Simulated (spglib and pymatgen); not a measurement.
**IrS₂ structure problem**

Space group Pnma (No. 62); a = 19.9627 Å, b = 3.5857 Å, c = 5.6625 Å, α = β = γ = 90.00°

| atom | site | symmetry | x | y | z |
|---|---|---|---|---|---|
| Ir | 4c | .m. | 0.1961 | 0.7500 | 0.0590 |
| Ir | 4c | .m. | 0.0773 | 0.2500 | 0.5734 |
| S | 4c | .m. | 0.4914 | 0.2500 | 0.2229 |
| S | 4c | .m. | 0.2635 | 0.2500 | 0.1786 |
| S | 4c | .m. | 0.1411 | 0.7500 | 0.4369 |
| S | 4c | .m. | 0.1234 | 0.2500 | 0.9540 |

Question: Compute the powder pattern for neutron radiation (λ = 1.5401 Å).

Answer: Simulated powder pattern, neutron, λ = 1.5401 Å (kinematic, ideal powder, no thermal factors, coherent scattering alone; the 30 strongest lines at most, above 1 %, up to 2θ = 90°):

```json
[
 {"2θ (°)": "16.25", "I/Imax (%)": "21", "hkl": "(101)"},
 {"2θ (°)": "20.57", "I/Imax (%)": "38", "hkl": "(301)"},
 {"2θ (°)": "23.74", "I/Imax (%)": "24", "hkl": "(401)"},
 {"2θ (°)": "27.30", "I/Imax (%)": "57", "hkl": "(501)"},
 {"2θ (°)": "29.80", "I/Imax (%)": "32", "hkl": "(111)"},
 {"2θ (°)": "30.67", "I/Imax (%)": "100", "hkl": "(410)"},
 {"2θ (°)": "31.56", "I/Imax (%)": "20", "hkl": "(002)"},
 {"2θ (°)": "31.89", "I/Imax (%)": "21", "hkl": "(102)"},
 {"2θ (°)": "34.60", "I/Imax (%)": "21", "hkl": "(411)"},
 {"2θ (°)": "36.81", "I/Imax (%)": "15", "hkl": "(610)"},
 {"2θ (°)": "37.21", "I/Imax (%)": "19", "hkl": "(511)"},
 {"2θ (°)": "44.59", "I/Imax (%)": "45", "hkl": "(412)"},
 {"2θ (°)": "46.73", "I/Imax (%)": "43", "hkl": "(512)"},
 {"2θ (°)": "47.13", "I/Imax (%)": "19", "hkl": "(811)"},
 {"2θ (°)": "50.87", "I/Imax (%)": "45", "hkl": "(020)"},
 {"2θ (°)": "50.97", "I/Imax (%)": "100", "hkl": "(911)"},
 {"2θ (°)": "51.72", "I/Imax (%)": "32", "hkl": "(403)"},
 {"2θ (°)": "52.34", "I/Imax (%)": "21", "hkl": "(902)"},
 {"2θ (°)": "54.91", "I/Imax (%)": "58", "hkl": "(013)"},
 {"2θ (°)": "58.69", "I/Imax (%)": "29", "hkl": "(521)"},
 {"2θ (°)": "62.61", "I/Imax (%)": "35", "hkl": "(13 0 1)"},
 {"2θ (°)": "75.12", "I/Imax (%)": "21", "hkl": "(13 1 2)"},
 {"2θ (°)": "75.49", "I/Imax (%)": "38", "hkl": "(423)"},
 {"2θ (°)": "75.99", "I/Imax (%)": "24", "hkl": "(922)"},
 {"2θ (°)": "76.02", "I/Imax (%)": "19", "hkl": "(514)"},
 {"2θ (°)": "80.38", "I/Imax (%)": "34", "hkl": "(904)"},
 {"2θ (°)": "82.98", "I/Imax (%)": "21", "hkl": "(430)"},
 {"2θ (°)": "84.77", "I/Imax (%)": "48", "hkl": "(13 2 1)"},
 {"2θ (°)": "88.41", "I/Imax (%)": "15", "hkl": "(405)"},
 {"2θ (°)": "89.38", "I/Imax (%)": "23", "hkl": "(17 1 1)+(14 2 1)"}
]
```

Coordinates from mp-2833 of the Materials Project (computed, not measured). Worked out with spglib and pymatgen to 0.01 Å.
